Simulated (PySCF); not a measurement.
Gas-phase reaction: 4 C3H4 (allene) → 5 C2H2 (acetylene) + 2 CH3

Computed with PySCF and rigid-rotor harmonic-oscillator thermochemistry at 1 bar. 'Table' is the NASA 1993 thermochemical table (part measured, part estimated). † marks an energy on the PBE0/def2-TZVP geometry and frequencies; other levels use their own. Open shells (unrestricted): CH3 (multiplicity 2); the rest are closed-shell singlets.

PBE0/def2-SVP† gives ΔH°(298 K) = 844.1 kJ.

Q: What does PBE0/def2-TZVP give, and where does the table lie?

A: PBE0/def2-TZVP: 792.8 kJ. Table: 671.1 kJ.
